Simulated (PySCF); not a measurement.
H4Si2, SMILES [SiH2]=[SiH2] (connectivity only; charge and spin as stated), charge +1, multiplicity 2.

The structure is a stationary point at TPSSh-D3(BJ)/def2-TZVP. The multiplicity is an assumed one; other spin states were not compared.

Method: TDA-PBE/def2-TZVPD in PySCF.

Vertical excitations. 

```tsv
state	energy (eV)	λ (nm)	f	main pairs
root 1	3.37	368	0.000	β HOMO→LUMO 99 %
root 2	3.46	358	0.149	α HOMO→LUMO 94 %
root 3	3.93	315	0.000	β HOMO−1→LUMO 99 %
root 4	4.46	278	0.000	α HOMO→LUMO+2 9 %, β HOMO−2→LUMO 88 %
root 5	4.87	255	0.000	α HOMO→LUMO+1 84 %
root 6	4.93	251	0.000	α HOMO→LUMO+2 90 %, β HOMO−2→LUMO 8 %
root 7	5.15	241	0.000	α HOMO−1→LUMO 82 %
root 8	5.56	223	0.000	α HOMO−2→LUMO 91 %
root 9	5.84	212	0.021	α HOMO→LUMO+3 98 %
root 10	5.91	210	0.000	α HOMO−1→LUMO 5 %, β HOMO→LUMO+1 94 %
```
Unrestricted roots are not spin-pure.
